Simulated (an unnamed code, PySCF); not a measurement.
Conformers of C4H11N (SMILES CCCCN), B3LYP-D3(BJ)/def2-TZVP minima from an xTB search, which can miss the lowest.
Conformer 1 (charge 0, multiplicity 1):
```xyz
16

C      2.34304     0.14410    -0.03377
C      1.00861    -0.59395    -0.09332
C     -0.18800     0.30301     0.21489
C     -1.52756    -0.43285     0.15832
N     -2.71540     0.37075     0.44281
H      2.51282     0.56858     0.95868
H      3.17902    -0.52077    -0.25872
H      2.36901     0.96673    -0.75250
H      0.87962    -1.03696    -1.08631
H      1.02183    -1.43111     0.61234
H     -0.06591     0.74672     1.21004
H     -0.21001     1.13982    -0.49319
H     -1.65526    -0.87772    -0.83308
H     -1.51248    -1.26793     0.86508
H     -2.78605     1.14235    -0.21146
H     -2.65327     0.77922     1.36895
```

Cores are frozen in the correlated methods. CBS(a, b) extrapolates the correlation energy as X⁻³ and adds the Hartree–Fock energy of set b. MP2 and its Hartree–Fock in cc-pVTZ are density fitted. Rows in 6-31G* carry no dispersion term and start afresh at each structure (6-31G* with six Cartesian d functions).

Codes used: the unnamed code with Gaussian orbitals; PySCF for 6-31G* rows.

Electronic energies of 5 conformers above conformer 1 (kcal/mol):

```tsv
level	conformer 1	conformer 2	conformer 3	conformer 4	conformer 5
PBE/def2-TZVPP	0.00	0.46	0.26	0.98	0.85
B3LYP/6-31G*	0.00	0.58	0.30	1.09	0.88
wB97M-V/def2-TZVPP	0.00	0.11	0.14	0.52	0.64
MP2/CBS(cc-pVDZ, cc-pVTZ) + ΔCCSD(T)/cc-pVDZ	0.00	0.02	0.09	0.47	0.65
```

### Question
Give Boltzmann populations at 298.15 K for each level, counting each conformer once and leaving out zero-point, thermal and symmetry terms.

### Answer

Weights exp(−E/RT) with RT = 0.5925 kcal/mol, divided by their sum:
- PBE/def2-TZVPP: 39 %, 18 %, 25 %, 8 %, 9 %
- B3LYP/6-31G*: 42 %, 16 %, 25 %, 7 %, 10 %
- wB97M-V/def2-TZVPP: 30 %, 25 %, 23 %, 12 %, 10 %
- MP2/CBS(cc-pVDZ, cc-pVTZ) + ΔCCSD(T)/cc-pVDZ: 28 %, 27 %, 24 %, 12 %, 9 %
The share of conformer 1 runs from 28 to 42 % over these levels.
